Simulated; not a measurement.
Input:

Input for the program:
```yaml
crystal:
  periodic: [false, false, false]
  atoms:
    - {symbol: Hf, position_ang: [0.65841361, -0.29782935, 0.12967894]}
    - {symbol: O, position_ang: [1.50496649, -0.03188713, -1.37510337]}
    - {symbol: Br, position_ang: [-1.69844319, 0.61996601, 0.04754123]}
basis:
  gaussian:
    orbitals: def2-TZVPD
hamiltonian:
  xc: {name: wB97X}
magnetization: {spin_polarized: true, initial_magnetization: 1}
```

**Question.** Which total energy does the run end on?

**Answer.** -2697.51778 Eh (wB97X/def2-TZVPD). The basis has 140 functions.

The spin state was set by rule; other spins were not relaxed.
